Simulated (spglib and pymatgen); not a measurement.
Simulated powder pattern, Cu Kα, λ = 1.54184 Å (kinematic, ideal powder, no thermal factors, no anomalous dispersion; the 14 strongest lines at most, above 1 %, up to 2θ = 90°):

| 2θ (°) | I/Imax (%) |
|---|---|
| 24.28 | 46 |
| 35.22 | 62 |
| 35.82 | 18 |
| 36.93 | 100 |
| 46.10 | 41 |
| 51.11 | 16 |
| 52.77 | 12 |
| 59.31 | 27 |
| 59.72 | 16 |
| 65.09 | 23 |
| 67.24 | 13 |
| 71.26 | 12 |
| 78.60 | 6.7 |
| 79.27 | 20 |

**Question.** Pick the candidate that matches the pattern.
A. Pr2AlSi, Amm2 (No. 38), a = 4.1270 Å, b = 4.5238 Å, c = 11.3952 Å, α = β = γ = 90.00°
B. TbCoSi3, I4mm (No. 107), a = b = 4.0398 Å, c = 9.4910 Å, α = β = γ = 90.00°
C. Sr(CoSi)2, I4/mmm (No. 139), a = b = 3.9057 Å, c = 10.8688 Å, α = β = γ = 90.00°
D. Pr(CoSi)2, I4/mmm (No. 139), a = b = 3.9380 Å, c = 10.0275 Å, α = β = γ = 90.00°

**Answer.** D, Pr(CoSi)2, I4/mmm (No. 139), a = b = 3.9380 Å, c = 10.0275 Å, α = β = γ = 90.00°

Other candidates: Sr(CoSi)2, DFT-relaxed, Materials Project mp-1069057; TbCoSi3, DFT-relaxed, Materials Project mp-1069044; Pr2AlSi, DFT-relaxed, Materials Project mp-1219910.

The structure is the DFT-relaxed one (GGA, GGA+U or r2SCAN) of Materials Project entry mp-5112. Worked out with spglib and pymatgen to 0.01 Å.
